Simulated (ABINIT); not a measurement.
ABINIT 10.0.3, DFT, PBE, plane waves, JTH v2.0 PBE PAW: cubic fluorite HfO2, atoms displaced (Hf8O16), 24 atoms. Basis and mesh were picked for this test and aren't claimed converged.

```
Quantity                                                            Value
----------------------------------------  -------------------------------
cell                                      7.18, 7.18, 7.18 Å; 60, 60, 60°
distance to the nearest atom                               2.12 to 2.20 Å
task                                                                  scf
ecut                                                              17.5 Ha
pawecutdg                                                           35 Ha
nband                                                                 112
k mesh (ngkpt)                                                      1×1×1
shiftk                                                              0×0×0
nstep                                                                 100
tolvrs                                                              1e-09
occopt                                                                  1
diemac                                                                  5
prtwf                                                                   0
prtden                                                                  0
paral_kgb                                                               1
ranks over k-points and spins (np_spkpt)                                1
nline                                                         4 (default)
iscf                                                         17 (default)
npulayit                                                      7 (default)
diemix                                                      0.7 (default)
dielng                                                  1.07748 (default)
kptopt                                                        1 (default)
k-points after symmetry                                                 1
bands                                                                 112
symmetry operations                                                     1
```

Hardware: AMD EPYC (Zen 5), 96 cores on 1 socket, no SMT, 12 L3 cache groups.

Each time is the median wall time of two to five repeats, run one at a time on the otherwise empty machine; start-up is included. Unless noted, each process is bound to its own block of adjacent cores. Build: conda-forge: MPICH, OpenBLAS, FFTW3, no OpenMP, no ScaLAPACK. Other compilers and libraries give other times. Scratch files lie in a memory file system.

Base settings, kept where nothing else is said: npband = 8, npfft = 1, bandpp = 14, wfoptalg = 114. Ways to run it:
- 2 ranks, npband = 2, bandpp = 56
- 4 ranks, npband = 4, bandpp = 28
- 8 ranks
- 24 ranks, npfft = 3, bandpp = 1, wfoptalg = 14

**Question.** Which of these needs the most memory in all, and which the least?

**Answer.** Most: 24 ranks, npfft = 3, bandpp = 1, wfoptalg = 14, 2.2 GiB; least: 2 ranks, npband = 2, bandpp = 56, 0.38 GiB (peak over all processes with shared segments and scratch files, sampled up to once a second, or the high-water mark of the largest process where that is more).

```tsv
way	memory in all	wall time
2 ranks, npband = 2, bandpp = 56	0.38 GiB	17 s
4 ranks, npband = 4, bandpp = 28	0.72 GiB	11 s
8 ranks	1.4 GiB	9.3 s
24 ranks, npfft = 3, bandpp = 1, wfoptalg = 14	2.2 GiB	6.1 s
```
